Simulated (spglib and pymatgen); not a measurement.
```
CELL_PARAMETERS angstrom
     -4.11492     4.11492     4.11492
      4.11492    -4.11492     4.11492
      4.11492     4.11492    -4.11492
ATOMIC_POSITIONS crystal
  Lu 0.00000 0.00000 0.50000
  Lu 0.00000 0.50000 0.00000
  Lu 0.50000 0.50000 0.50000
  Lu 0.50000 0.00000 0.00000
  Ge 0.31421 0.00000 0.31421
  Ge 0.68579 0.00000 0.68579
  Ge 0.00000 0.68579 0.68579
  Ge 0.00000 0.31421 0.31421
  Ge 0.31421 0.31421 0.00000
  Ge 0.68579 0.68579 0.00000
  Ru 0.00000 0.00000 0.00000
  Ru 0.75000 0.50000 0.25000
  Ru 0.25000 0.50000 0.75000
  Ru 0.50000 0.25000 0.75000
  Ru 0.50000 0.75000 0.25000
  Ru 0.25000 0.75000 0.50000
  Ru 0.75000 0.25000 0.50000
```

Task: Convert this structure to an XYZ file.

Result: 
```xyz
17
Lattice="-4.1149 4.1149 4.1149 4.1149 -4.1149 4.1149 4.1149 4.1149 -4.1149" Properties=species:S:1:pos:R:3 pbc="T T T"
Lu     2.0575     2.0575    -2.0575
Lu     2.0575    -2.0575     2.0575
Lu     2.0575     2.0575     2.0575
Lu    -2.0575     2.0575     2.0575
Ge     0.0000     2.5859     0.0000
Ge     0.0000     5.6439     0.0000
Ge     5.6439     0.0000     0.0000
Ge     2.5859     0.0000     0.0000
Ge     0.0000     0.0000     2.5859
Ge     0.0000     0.0000     5.6439
Ru     0.0000     0.0000     0.0000
Ru     0.0000     2.0575     4.1149
Ru     4.1149     2.0575     0.0000
Ru     2.0575     4.1149     0.0000
Ru     2.0575     0.0000     4.1149
Ru     4.1149     0.0000     2.0575
Ru     0.0000     4.1149     2.0575
```

Structure: Materials Project mp-505680, relaxed with DFT. Analysis: spglib and pymatgen, 0.01 Å.
